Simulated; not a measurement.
Input for the program: R-B3LYP/def2-TZVPPD on C3H8O (SMILES CC(C)O) with ghost functions, monomers drawn apart or pushed together. Files ending in .json are basis or fitting sets from the Basis Set Exchange.

Input for the program:
```yaml
crystal:
  periodic: [false, false, false]
  atoms:
    - {symbol: C, position_ang: [1.09996339, -1.16616867, 4.19754107]}
    - {symbol: C, position_ang: [0.19178168, 0.00617420, 4.53586695]}
    - {symbol: C, position_ang: [0.76239581, 1.33918757, 4.09184059]}
    - {symbol: O, position_ang: [-1.08726252, -0.13038718, 3.87768274]}
    - {symbol: H, position_ang: [2.06233671, -1.06285767, 4.70267636]}
    - {symbol: H, position_ang: [1.27227254, -1.21309185, 3.12110111]}
    - {symbol: H, position_ang: [0.65689153, -2.11213379, 4.51969293]}
    - {symbol: H, position_ang: [0.01473489, 0.03267477, 5.61785033]}
    - {symbol: H, position_ang: [0.07038376, 2.14833184, 4.32706038]}
    - {symbol: H, position_ang: [0.94162697, 1.33186796, 3.01544936]}
    - {symbol: H, position_ang: [1.70793179, 1.53301773, 4.59999049]}
    - {symbol: H, position_ang: [-1.47585919, -0.97518086, 4.13159754]}
basis:
  gaussian:
    orbitals: def2-TZVPPD.json
    ghost_atoms:
      - {symbol: O, position_ang: [-0.50999344, -0.24998942, 0.81977079]}
      - {symbol: H, position_ang: [-0.89635129, 0.48937373, 0.34103602]}
      - {symbol: H, position_ang: [-0.84043481, -0.16947427, 1.73175371]}
hamiltonian:
  xc: {name: B3LYP}
scf: {lower_state_search: off}
```

Output:

```
WARN dft: RAYON_NUM_THREADS=1 ignored (pool sized by the plan → 1); use --threads N
Functional definition: B3LYP
these checks for a lower state are left out or cut short: stability, starts, cluster_reference, orbital_swaps, neighbouring_geometries, increment
integrals: 0.33 GiB planned
1464 factors; their error is unknown
mean field: 1.93 GiB planned
mean field evaluation 1: about -5279.4852 eV, gradient 7.5e1 eV
mean field evaluation 2: about -5266.7305 eV, gradient 1.1e2 eV
mean field evaluation 4: about -5291.1707 eV, gradient 6.3e0 eV
mean field evaluation 8: about -5291.2153 eV, gradient 7.2e-1 eV
mean field evaluation 16: about -5291.2160 eV, gradient 2.5e-5 eV
mean field -5291.21595870 eV, -194.4485999672 hartree, gradient 7.2e-6 eV, S^2 0.000000; 0 other end points of the search recorded, 0 dependent functions left out
reference -5291.21625273 eV, -194.4486107728 hartree; 17, 17 occupied and 344, 344 virtual orbitals, 1464 factors
Total energy: -5291.21625273 eV, -194.4486107728 hartree
Checks for a lower state left out: stability, starts, cluster_reference, orbital_swaps, neighbouring_geometries, increment
```

The run converged.

Cost: about 10 core-seconds (a rough figure).
